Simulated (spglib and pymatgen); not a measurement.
```yaml
crystal:
  lattice:
    - [-2.19478, 2.19478, 5.05204]
    - [2.19478, -2.19478, 5.05204]
    - [2.19478, 2.19478, -5.05204]
  atoms:
    - { symbol: La, position: [0.00000, 0.00000, 0.00000] }
    - { symbol: Ge, position: [0.62413, 0.62413, 0.00000] }
    - { symbol: Ge, position: [0.37587, 0.37587, 0.00000] }
    - { symbol: Pd, position: [0.25000, 0.75000, 0.50000] }
    - { symbol: Pd, position: [0.75000, 0.25000, 0.50000] }
```

Task: Compute the reciprocal basis b1, b2, b3 (a_i·b_j = 2π δ_ij).

Result: rows in 1/Å:
```
0.0000  1.4314  0.6218
1.4314  0.0000  0.6218
1.4314  1.4314  0.0000
```

Zone volume 2.548 Å⁻³.

Task: How many irreducible k-points remain of a Γ-centred 14×14×14 mesh, with time reversal?

Result: 244 of 2744.

Task: Which high-symmetry points and path would a band plot use?

Result: This is not unique; one that fits is the path of Hinuma et al. (seekpath, lattice type tI2): Γ–X, X–P, P–N, N–Γ, Γ–M, M–S, S_0–Γ, X–R, G–M.

```json
[
 {"point": "Γ", "k1": "0.0000", "k2": "0.0000", "k3": "0.0000"},
 {"point": "X", "k1": "0.0000", "k2": "0.0000", "k3": "0.5000"},
 {"point": "P", "k1": "0.2500", "k2": "0.2500", "k3": "0.2500"},
 {"point": "N", "k1": "0.0000", "k2": "0.5000", "k3": "0.0000"},
 {"point": "M", "k1": "0.5000", "k2": "0.5000", "k3": "-0.5000"},
 {"point": "S", "k1": "0.2972", "k2": "0.7028", "k3": "-0.2972"},
 {"point": "S_0", "k1": "-0.2972", "k2": "0.2972", "k3": "0.2972"},
 {"point": "R", "k1": "-0.0944", "k2": "0.0944", "k3": "0.5000"},
 {"point": "G", "k1": "0.5000", "k2": "0.5000", "k3": "-0.0944"}
]
```

Structure: Materials Project mp-21033, relaxed with DFT. (spglib and pymatgen; tolerance 0.01 Å.)
